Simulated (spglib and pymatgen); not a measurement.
# Cs$_{3}$TlF$_{6}$ in I4/mmm

Space group I4/mmm (No. 139); a = b = 6.8597 Å, c = 10.3373 Å, α = β = γ = 90.00°

```tsv
atom	site	symmetry	x	y	z
Cs	2b	4/mmm	0.0000	0.0000	0.5000
Cs	4d	-4m2	0.0000	0.5000	0.2500
Tl	2a	4/mmm	0.0000	0.0000	0.0000
F	8i	m2m.	0.0000	0.3108	0.0000
F	4e	4mm	0.0000	0.0000	0.2208
```

Q: Expand the sites to the full conventional cell.

A: 20 atoms, in fractional coordinates:

| atom | x | y | z |
|---|---|---|---|
| Cs | 0.0000 | 0.0000 | 0.5000 |
| Cs | 0.5000 | 0.5000 | 0.0000 |
| Cs | 0.0000 | 0.5000 | 0.2500 |
| Cs | 0.0000 | 0.5000 | 0.7500 |
| Cs | 0.5000 | 0.0000 | 0.2500 |
| Cs | 0.5000 | 0.0000 | 0.7500 |
| Tl | 0.0000 | 0.0000 | 0.0000 |
| Tl | 0.5000 | 0.5000 | 0.5000 |
| F | 0.0000 | 0.3108 | 0.0000 |
| F | 0.0000 | 0.6892 | 0.0000 |
| F | 0.1892 | 0.5000 | 0.5000 |
| F | 0.3108 | 0.0000 | 0.0000 |
| F | 0.5000 | 0.1892 | 0.5000 |
| F | 0.5000 | 0.8108 | 0.5000 |
| F | 0.6892 | 0.0000 | 0.0000 |
| F | 0.8108 | 0.5000 | 0.5000 |
| F | 0.0000 | 0.0000 | 0.2208 |
| F | 0.0000 | 0.0000 | 0.7792 |
| F | 0.5000 | 0.5000 | 0.2792 |
| F | 0.5000 | 0.5000 | 0.7208 |

Coordinates from mp-561827 of the Materials Project (computed, not measured). (spglib and pymatgen; tolerance 0.01 Å.)
